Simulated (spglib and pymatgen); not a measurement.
The cell below is in an arbitrary setting: basis, origin, orientation and order of atoms are not standard.

```
CELL_PARAMETERS angstrom
     34.62074    -3.15961    -2.45437
     34.69093    -0.36326    -0.93253
      0.08637     0.07914     3.18225
ATOMIC_POSITIONS crystal
  Mo 0.36326 0.64378 0.21039
  Mo 0.69660 0.12265 0.87705
  Mo 0.36326 0.26838 0.21039
  S  0.36326 0.41128 0.21039
  S  0.36326 0.78658 0.21039
  S  0.69660 0.35515 0.87705
  S  0.69660 0.26575 0.87705
  S  0.69660 0.89035 0.87705
  S  0.36326 0.87648 0.21039
  S  0.69660 0.97975 0.87705
  S  0.36326 0.50068 0.21039
  W  0.69660 0.49825 0.87705
```

**Question.** Reduce this cell to its standard setting and name the space group.

**Answer.** Trigonal, point group 3m, Pearson symbol hP12; the primitive cell holds 12 atoms. Sites, in one of the equivalent choices of origin:

Space group P3m1 (No. 156); a = b = 3.1844 Å, c = 34.7054 Å, α = β = 90.00°, γ = 120.00°

```json
[
 {"atom": "Mo", "site": "1c", "symmetry": "3m.", "x": "0.6667", "y": "0.3333", "z": "0.0942"},
 {"atom": "Mo", "site": "1c", "symmetry": "3m.", "x": "0.6667", "y": "0.3333", "z": "0.4696"},
 {"atom": "Mo", "site": "1a", "symmetry": "3m.", "x": "0.0000", "y": "0.0000", "z": "0.2818"},
 {"atom": "W", "site": "1a", "symmetry": "3m.", "x": "0.0000", "y": "0.0000", "z": "0.6574"},
 {"atom": "S", "site": "1c", "symmetry": "3m.", "x": "0.6667", "y": "0.3333", "z": "0.3265"},
 {"atom": "S", "site": "1c", "symmetry": "3m.", "x": "0.6667", "y": "0.3333", "z": "0.7023"},
 {"atom": "S", "site": "1a", "symmetry": "3m.", "x": "0.0000", "y": "0.0000", "z": "0.0495"},
 {"atom": "S", "site": "1a", "symmetry": "3m.", "x": "0.0000", "y": "0.0000", "z": "0.4249"},
 {"atom": "S", "site": "1a", "symmetry": "3m.", "x": "0.0000", "y": "0.0000", "z": "0.1389"},
 {"atom": "S", "site": "1a", "symmetry": "3m.", "x": "0.0000", "y": "0.0000", "z": "0.5143"},
 {"atom": "S", "site": "1c", "symmetry": "3m.", "x": "0.6667", "y": "0.3333", "z": "0.2371"},
 {"atom": "S", "site": "1c", "symmetry": "3m.", "x": "0.6667", "y": "0.3333", "z": "0.6124"}
]
```

Coordinates from mp-1027645 of the Materials Project (computed, not measured). (spglib and pymatgen; tolerance 0.01 Å.)
